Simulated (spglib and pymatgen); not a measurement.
**Cs$_{2}$RbScCl$_{6}$: a form to analyse**

A powder of Cs2RbScCl6 is cubic.

Simulated powder pattern, Fe Kα, λ = 1.93735 Å (kinematic, ideal powder, no thermal factors, no anomalous dispersion; the 18 strongest lines at most, above 1 %, up to 2θ = 90°):

```json
[
 {"2θ (°)": "20.01", "I/Imax (%)": "1.9"},
 {"2θ (°)": "28.45", "I/Imax (%)": "100"},
 {"2θ (°)": "33.49", "I/Imax (%)": "3.4"},
 {"2θ (°)": "35.03", "I/Imax (%)": "42"},
 {"2θ (°)": "40.67", "I/Imax (%)": "66"},
 {"2θ (°)": "44.51", "I/Imax (%)": "5.7"},
 {"2θ (°)": "45.73", "I/Imax (%)": "2.5"},
 {"2θ (°)": "50.38", "I/Imax (%)": "40"},
 {"2θ (°)": "53.67", "I/Imax (%)": "2.6"},
 {"2θ (°)": "58.87", "I/Imax (%)": "41"},
 {"2θ (°)": "62.84", "I/Imax (%)": "1.7"},
 {"2θ (°)": "66.66", "I/Imax (%)": "23"},
 {"2θ (°)": "70.38", "I/Imax (%)": "13"},
 {"2θ (°)": "74.02", "I/Imax (%)": "13"},
 {"2θ (°)": "76.70", "I/Imax (%)": "1.3"},
 {"2θ (°)": "81.11", "I/Imax (%)": "26"},
 {"2θ (°)": "83.72", "I/Imax (%)": "3.2"},
 {"2θ (°)": "88.06", "I/Imax (%)": "6.5"}
]
```

Problem. Index the lines and give the lattice centring and cell parameters.

Solution. With 1/d² = (h² + k² + l²)/a², the values of sin²θ stand in the ratios 4 : 8 : 11 : 12 : 16 : 19 : 20 : 24 : 27 : 32 : 36 : 40 : 44 : 48 : 51 : 56 : 59 : 64. Centring F, a = 11.150 Å, b = 11.150 Å, c = 11.150 Å, α = 90.00°, β = 90.00°, γ = 90.00°. Lines: 20.01° (200), 28.45° (220), 33.49° (311), 35.03° (222), 40.67° (400), 44.51° (331), 45.73° (420), 50.38° (422), 53.67° (333)+(511), 58.87° (440), 62.84° (442)+(600), 66.66° (620), 70.38° (622), 74.02° (444), 76.70° (711)+(551), 81.11° (642), 83.72° (731)+(553), 88.06° (800). The structure behind the pattern has space group Fm-3m (No. 225); the lines alone need not fix it.

Structure: Materials Project mp-1112120, relaxed with DFT. (spglib and pymatgen; tolerance 0.01 Å.)
